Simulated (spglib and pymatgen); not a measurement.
## Nb4Fe2N in Fd-3m

Space group Fd-3m, origin choice 1 (No. 227); a = b = c = 11.720 Å, α = β = γ = 90.00°

```tsv
atom	site	symmetry	x	y	z
Nb	16c	.-3m	0.1250	0.1250	0.1250
Nb	48f	2.mm	0.0000	0.0000	0.3148
Fe	32e	.3m	0.3309	0.3309	0.3309
N	16d	.-3m	0.6250	0.6250	0.6250
```

### Question
What layers does a cut along (110) meet, and what is the surface unit cell?

### Answer
Surface mesh 8.287 Å × 11.720 Å, angle 90.0°, area 97.13 Å². The stacking repeats (up to a lateral shift) every 4.144 Å. Layers (atoms within 0.1 Å grouped), per mesh:

| layer | height (Å) | atoms | gap to next (Å) |
|---|---|---|---|
| 1 | 0.00 | Fe2 | 0.19 |
| 2 | 0.19 | Nb4 | 0.54 |
| 3 | 0.73 | N2 Nb2 | 0.54 |
| 4 | 1.27 | Nb4 | 0.19 |
| 5 | 1.46 | Fe2 | 1.34 |
| 6 | 2.80 | Fe4 N2 Nb6 | 1.34 |

The structure is the DFT-relaxed one (GGA, GGA+U or r2SCAN) of Materials Project entry mp-1194188. (spglib and pymatgen; tolerance 0.01 Å.)
